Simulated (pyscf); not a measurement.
Single points on ωB97X-D3(BJ)/def2-SVP structures (PySCF, gas phase).

**Question.** Estimate the classical barrier height and the reaction energy of methane (CH₄) + H₃C–Al(CH₃)–Cl -> trimethylaluminium (H₃C–Al(CH₃)–CH₃) + hydrogen chloride (HCl) at ωB97M-D3(BJ)/def2-TZVP. The step runs on the singlet surface, breaks C–H, Al–Cl and forms Al–C, Cl–H; take the separated reactants as zero.

**Answer.** ΔE‡ = 184.9 kJ/mol, ΔE = +186.4 kJ/mol. Zero-point energy shifts the barrier by -8.2 kJ/mol. It is a four-centre exchange, with an imaginary mode of 595i cm⁻¹. On the product side the descent ends in an adduct with a Al–Cl contact, 33.5 kJ/mol under the separated species and 23.0 kJ/mol under the saddle at ωB97X-D3(BJ)/def2-TZVP. At ωB97M-D3(BJ) the saddle lies under the separated products, which points to a path from their complex (located at ωB97X-D3(BJ) alone), and parting the products costs more than the saddle. What is counted as broken (Al–Cl) persists as a longer contact in the product adduct; parting that adduct is a step of its own. One saddle was located; it need not be the lowest between these sides.
